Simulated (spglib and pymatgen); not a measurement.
# HoRhO₃: one structure

HoRhO₃: orthorhombic, a = 5.7395 Å, b = 7.5504 Å, c = 5.2025 Å, α = 90.00°, β = 90.00°, γ = 90.00°.

**Question.** Give the spacings of the planes (302) and (213) and the angle between them.

**Answer.** d(302) = 1.541 Å, d(213) = 1.456 Å, angle between normals 25.0°; both lie in the zone [-2 -5 3].

**Question.** Compute d for (3 -1 3) and (0 -1 2) and their interplanar angle.

**Answer.** d(3 -1 3) = 1.267 Å, d(0 -1 2) = 2.459 Å, angle between normals 41.8°; both lie in the zone [1 -6 -3].

**Question.** Give the spacings of the planes (3 -1 -1) and (011) and the angle between them.

**Answer.** d(3 -1 -1) = 1.747 Å, d(011) = 4.284 Å, angle between normals 114.1°; both lie in the zone [0 -1 1].

Coordinates from mp-1212108 of the Materials Project (computed, not measured). By spglib and pymatgen, symprec 0.01 Å.
